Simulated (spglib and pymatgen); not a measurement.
```cif
data_Dy20Ge8Sb8
_chemical_formula_sum 'Dy20 Ge8 Sb8'
_space_group_name_H-M_alt 'Cmce'
_space_group_IT_number 64
_space_group_name_Hall '-C 2ac 2'
_cell_length_a 15.07077
_cell_length_b 7.90778
_cell_length_c 7.92803
_cell_angle_alpha 90.000
_cell_angle_beta 90.000
_cell_angle_gamma 90.000
loop_
_atom_site_label
_atom_site_type_symbol
_atom_site_symmetry_multiplicity
_atom_site_Wyckoff_symbol
_atom_site_fract_x
_atom_site_fract_y
_atom_site_fract_z
_atom_site_occupancy
Dy1 Dy 16 g 0.12638 0.33787 0.16150 1
Dy2 Dy 4 a 0.00000 0.00000 0.00000 1
Ge1 Ge 8 f 0.00000 0.14179 0.35940 1
Sb1 Sb 8 d 0.20421 0.00000 0.00000 1
```

Question: List the strongest reflections for Ag Kα radiation (λ = 0.560885 Å).

Answer: Simulated powder pattern, Ag Kα, λ = 0.560885 Å (kinematic, ideal powder, no thermal factors, no anomalous dispersion; the 30 strongest lines at most, above 1 %, up to 2θ = 30°):

```csv
2θ (°),d (Å),I/Imax (%),hkl
9.09,3.538,41,(021)
9.33,3.450,29,(112)
11.12,2.896,82,(312)
11.50,2.799,49,(022)
11.79,2.731,42,(402)
11.80,2.728,43,(420)
12.13,2.654,63,(511)
12.48,2.579,100,(421)
13.03,2.472,74,(113)
13.05,2.468,75,(131)
14.03,2.296,41,(512)
17.12,1.884,19,(800)
17.42,1.852,13,(133)
17.97,1.796,14,(314)
18.21,1.772,18,(024)
18.24,1.769,18,(042)
18.40,1.754,13,(404)
18.44,1.751,13,(440)
18.88,1.709,22,(441)
19.42,1.663,12,(821)
20.36,1.587,37,(533)
22.94,1.410,36,(733)+(352)
23.12,1.400,14,(044)
23.24,1.392,17,(913)
23.25,1.391,17,(931)
23.42,1.382,12,(515)
23.47,1.379,12,(551)
23.61,1.371,22,(425)
24.51,1.321,13,(006)
24.57,1.318,13,(060)
```

Structure: Materials Project mp-1212911, relaxed with DFT. Worked out with spglib and pymatgen to 0.01 Å.
